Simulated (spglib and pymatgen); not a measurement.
**TbGa3 structure problem**

The cell below is in an arbitrary setting: basis, origin, orientation and order of atoms are not standard.

```xyz
4
Lattice="1.3172 -3.7777 4.4950 3.1040 -0.2614 2.8987 0.8067 2.1204 5.5736" Properties=species:S:1:pos:R:3 pbc="T T T"
Ga     4.3670    -2.7700     9.8396
Ga     3.9637    -3.8302     7.0528
Ga     3.3051    -1.9413     4.8053
Tb     3.7084    -0.8812     7.5921
```

Task: Reduce this cell to its standard setting and name the space group.

Result: Cubic, point group m-3m, Pearson symbol cP4, Cu3Au type structure; the primitive cell holds 4 atoms. Sites, in one of the equivalent choices of origin:

Space group Pm-3m (No. 221); a = 4.2551 Å, b = 4.2551 Å, c = 4.2551 Å, α = 90.00°, β = 90.00°, γ = 90.00°

```csv
atom,site,symmetry,x,y,z
Tb,1a,m-3m,0.0000,0.0000,0.0000
Ga,3c,4/mm.m,0.0000,0.5000,0.5000
```

Structure: Materials Project mp-11418, relaxed with DFT. By spglib and pymatgen, symprec 0.01 Å.
